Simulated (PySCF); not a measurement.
Gas-phase reaction: Ga2H6 + 2 GaCl + 2 HCl = 4 GaH2Cl

Method: PySCF energies plus ideal-gas RRHO corrections (1 bar). † marks an energy on the PBE0/def2-TZVP geometry and frequencies; other levels use their own. MP2 freezes the core. 6-31G* has spherical d functions here. All species are closed-shell singlets. B3LYP is the form with VWN-RPA correlation. Ga: all electrons, no relativistic terms. Ga2H6, GaH2Cl: computed as isolated molecules; such fragments, hydroxides, amides, oligomers or adducts are transient or little studied in the gas. MP2 isn't extrapolated to the basis-set limit.

ωB97X-V/def2-TZVP† gives ΔH°(298 K) = -161 kJ.

Q: What do ωB97M-V/def2-TZVP†, MP2/def2-SVP†, B3LYP/6-31G* give?

A: ωB97M-V/def2-TZVP†: -130 kJ; MP2/def2-SVP†: -188 kJ; B3LYP/6-31G*: -110 kJ. For scale, ΔH°(298 K) is -161 kJ at this level, -130 kJ at ωB97M-V/def2-TZVP†, and runs from -209 to -77 kJ over the 19 levels computed.
